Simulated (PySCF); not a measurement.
Gas-phase reaction: 3 CH₂Cl₂ + 2 C₂H₂ (acetylene) ⇌ 2 CH₃CCl₃ + C₃H₄ (propyne)

Energies from PySCF (xtb for GFN2), thermal terms from the rigid-rotor harmonic-oscillator model, ideal gas at 1 bar. † marks an energy on the PBE0/def2-TZVP geometry and frequencies; other levels use their own. MP2 freezes the core. All species are closed-shell singlets. MP2 isn't extrapolated to the basis-set limit.

GFN2-xTB gives ΔH°(298 K) = -385 kJ.

Problem. What do r2SCAN/def2-TZVP†, PBE/def2-TZVP†, MP2/def2-TZVPP† give?

Solution. r2SCAN/def2-TZVP†: -307 kJ; PBE/def2-TZVP†: -288 kJ; MP2/def2-TZVPP†: -299 kJ. For scale, ΔH°(298 K) is -385 kJ at this level, -291 kJ at ωB97M-V/def2-TZVP†, and runs from -400 to -197 kJ over the 20 levels computed († marks an energy on the PBE0/def2-TZVP geometry).
